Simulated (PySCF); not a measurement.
Gas-phase reaction: Sb2 + 3 Br2 ⇌ 2 SbBr3

Method: PySCF energies (xtb for GFN2) plus ideal-gas RRHO corrections (1 bar). † marks an energy on the PBE0/def2-TZVP geometry and frequencies; other levels use their own. CCSD(T) freezes the core. All species are closed-shell singlets. Sb: scalar-relativistic def2 core potential, no spin-orbit coupling. Br: all electrons, no relativistic terms. CCSD(T) isn't extrapolated to the basis-set limit.

GFN2-xTB gives ΔH°(298 K) = -746 kJ.

**Question.** What do CCSD(T)/def2-SVP†, LDA/def2-TZVP†, PBE/def2-TZVP† give?

**Answer.** CCSD(T)/def2-SVP†: -652 kJ; LDA/def2-TZVP†: -772 kJ; PBE/def2-TZVP†: -717 kJ. For scale, ΔH°(298 K) is -746 kJ at this level, -758 kJ at ωB97M-V/def2-TZVP†, and runs from -795 to -652 kJ over the 17 levels computed († marks an energy on the PBE0/def2-TZVP geometry).
